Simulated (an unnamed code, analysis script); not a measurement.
Computed results, one entry a study.

### Energy of spin spirals in LaCrAsO

The structure is tetragonal, space group P4/nmm (No. 129). The conventional cell has a = 4.041 Å, b = 4.041 Å, c = 8.986 Å, α = 90.00°, β = 90.00°, γ = 90.00°. Nearest to La lie 4 O at 2.36 Å. Nearest to Cr lie 4 As at 2.49 Å. Nearest to As lie 4 Cr at 2.49 Å. Nearest to O lie 4 La at 2.36 Å. Farther neighbours and most contacts between anions are not listed.

```
method                      : PBE, PAW set soft_1; spin spirals by the generalised Bloch theorem, no spin–orbit coupling (and 2 further levels or steps)
program                     : the unnamed code and analysis script 1
settings of one run         : cutoff 420 eV, 12×12×4 k-mesh, Fermi-Dirac occupations, smearing width 0.05 eV, cone angle 90 °, wavevectors 10, starting moments 0 0 2.42 -2.42 0 0 0 0 μB
notes                       : No spin model is given, since this treatment keeps to cells with one magnetic atom. States with other phases between the sublattices can lie lower than any point of this path. Points of the path without a result: 1. They can lie above or below those tabled. In doubt: the program’s search for lower states was switched off, so a lower magnetic state than those reached may exist.
lowest point with a result  : q = (0, 0, 0.5), -0.302 meV a magnetic atom from q = 0
highest point with a result : 193 meV a magnetic atom
```

The lowest point, q = (0, 0, 0.5), gains only 0.30 meV a magnetic atom, so little that mesh and basis steps could decide it. The moments change by at most 6 % from their size at q = 0, so they are nearly rigid.

Measured cost of this study's runs, whether or not they are used above (unnamed code, LaCrAsO, 8 atoms, cutoff 420 eV), on shared hosts:

| run | level | k-mesh | hardware | runs | wall time |
| --- | --- | --- | --- | --- | --- |
| SCF | PBE, spin-polarised | 8×8×4 | 2 threads of Arm Neoverse V2 | 2 | 44 to 64 s each |
| SCF, from a saved state | PBE, spin-polarised | 10×10×5 | 4 threads of Arm Neoverse V2 | 1 | 24 s |
| SCF, from a saved state | PBE, spin spiral | 12×12×4 | 2 threads of Arm Neoverse V2 | 9 | 3.7 to 24 min each |
| SCF, from a saved state (stopped at its time limit) | PBE, spin spiral | 12×12×4 | 2 threads of Arm Neoverse V2 | 1 | 25 min |

Each time is that of one step. Some steps read the files of earlier runs, which need not all be listed here.

[Logs and program files are shortened in this print: banners, set-up blocks, solver, clock and traceback lines can be left out without a mark of their own.]

[Logs are printed without paths, hosts, clocks, repeated set-up lines and the standing remarks that a program may print on its own settings, such as how far it seeks lower states.]

[Hosts, paths, dates, database ids (printed as entryN), source tags and the programs' standing remarks are cut or masked in the printed files.]
